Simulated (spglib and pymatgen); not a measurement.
```yaml
crystal:
  lattice:
    - [1.68783, 0.97447, 5.46116]
    - [-1.68783, 0.97447, 5.46116]
    - [0.00000, -1.94894, 5.46116]
  atoms:
    - { symbol: Na, position: [0.50000, 0.50000, 0.50000] }
    - { symbol: Ho, position: [0.00000, 0.00000, 0.00000] }
    - { symbol: O, position: [0.26215, 0.26215, 0.26215] }
    - { symbol: O, position: [0.73785, 0.73785, 0.73785] }
```

Task: Convert this structure to an XYZ file.

Result: 
```xyz
4
Lattice="1.6878 0.9745 5.4612 -1.6878 0.9745 5.4612 0.0000 -1.9489 5.4612" Properties=species:S:1:pos:R:3 pbc="T T T"
Na     0.0000     0.0000     8.1917
Ho     1.6878     0.9745     5.4612
O      0.0000     0.0000     4.2949
O      0.0000     0.0000    12.0886
```

Structure: Materials Project mp-1101151, relaxed with DFT. (spglib and pymatgen; tolerance 0.01 Å.)
